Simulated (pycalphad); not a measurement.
All values are pycalphad results on the COST 507 light-alloy database (1999) (1 atm), not direct measurements. These are 1990s assessments: newer ones move some temperatures and phases. Diffusion is slow at the low end, where real alloys seldom reach equilibrium.

Molar enthalpy of Mg-1.19Al-5.6Cu (at.%) in equilibrium (SER reference):

```
T (°C)  H (kJ/mol)                      phases
------  ----------  --------------------------
777          29.02                      LIQUID
727          27.33                      LIQUID
677          25.63                      LIQUID
627          23.94                      LIQUID
602          23.11                      LIQUID
577          20.13             LIQUID + HCP_A3
527          16.21             HCP_A3 + LIQUID
477          10.56  HCP_A3 + CUMG2 + LAVES_C15
452           9.81  HCP_A3 + CUMG2 + LAVES_C15
427           9.07  HCP_A3 + CUMG2 + LAVES_C15
377           7.61  HCP_A3 + CUMG2 + LAVES_C15
327           6.18  HCP_A3 + CUMG2 + LAVES_C15
277           4.78  HCP_A3 + CUMG2 + LAVES_C15
227           3.41  HCP_A3 + CUMG2 + LAVES_C15
177           2.07  HCP_A3 + CUMG2 + LAVES_C15
127           0.75  HCP_A3 + CUMG2 + LAVES_C15
77           -0.54  HCP_A3 + CUMG2 + LAVES_C15
```

Cooling from 602 °C to 477 °C, across the freezing range, releases 12.6 kJ/mol, or 473 J/g. The slope is 33 J/(mol K) in the liquid and 30 J/(mol K) just below the solidus, where it includes any heat of precipitation. Liquidus 596 °C, solidus 481 °C. Changes were sought between steps of 25 K, so a narrower field can be missed.

Database names, with the compositions (at.%) that they take in these runs: LAVES_C15: Cu 45-47 Mg 33 Al 19-22; CUMG2: Mg 67 Cu 33. HCP_A3 is hcp.
